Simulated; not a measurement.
Input file for the program: R-CCSD(T)/aug-cc-pV(D+d)Z on PH3 (SMILES P) with ghost functions, monomers drawn apart or pushed together. Files ending in .json are basis or fitting sets from the Basis Set Exchange.

Input for the program:
```yaml
crystal:
  periodic: [false, false, false]
  atoms:
    - {symbol: P, position_ang: [0.11271033, -0.09738755, 0.65611583]}
    - {symbol: H, position_ang: [0.18997398, -1.50760289, 0.67273164]}
    - {symbol: H, position_ang: [-1.29628603, -0.04425188, 0.57333570]}
    - {symbol: H, position_ang: [0.33793871, 0.03680082, -0.73598400]}
basis:
  gaussian:
    orbitals: aug-cc-pV_D+d_Z.json
    ghost_atoms:
      - {symbol: O, position_ang: [-0.74909301, -0.77847118, 3.49418041]}
      - {symbol: C, position_ang: [-0.04121598, -0.01790950, 4.09828548]}
      - {symbol: O, position_ang: [0.83200574, 0.83119453, 3.55329885]}
      - {symbol: H, position_ang: [-0.02439861, 0.07433127, 5.19260189]}
      - {symbol: H, position_ang: [0.79435842, 0.72573251, 2.57592612]}
magnetization: {spin_polarized: false}
correlation: {method: ccsd_t, electrons: outside_noble_gas}
scf: {lower_state_search: off}
```

Question: Predict the final total energy.

Answer: -342.6557 hartree (reference determinant -342.4781, T1 diagnostic 0.013).

Question: How many basis functions does it have, and what does it roughly cost on one machine?

Answer: 146 functions; about 11 core-seconds (a rough figure).
